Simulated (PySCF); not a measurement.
Gas-phase reaction: 2 NH + C2H5 = (CH3)2NH + N

Computed with PySCF and rigid-rotor harmonic-oscillator thermochemistry at 1 bar. † marks an energy on the PBE0/def2-TZVP geometry and frequencies; other levels use their own. 6-31G* has spherical d functions here. Open shells (unrestricted): NH (multiplicity 3), C2H5 (multiplicity 2), N (multiplicity 4); the rest are closed-shell singlets. B3LYP is the form with VWN-RPA correlation.

r2SCAN/def2-TZVP† gives ΔH°(298 K) = -343 kJ.

**Question.** What do B3LYP/6-31G*, ωB97M-V/def2-TZVP†, PBE0/def2-SVP† give?

**Answer.** B3LYP/6-31G*: -360 kJ; ωB97M-V/def2-TZVP†: -377 kJ; PBE0/def2-SVP†: -375 kJ. For scale, ΔH°(298 K) is -343 kJ at this level, -377 kJ at ωB97M-V/def2-TZVP†, and runs from -546 to -233 kJ over the 20 levels computed.
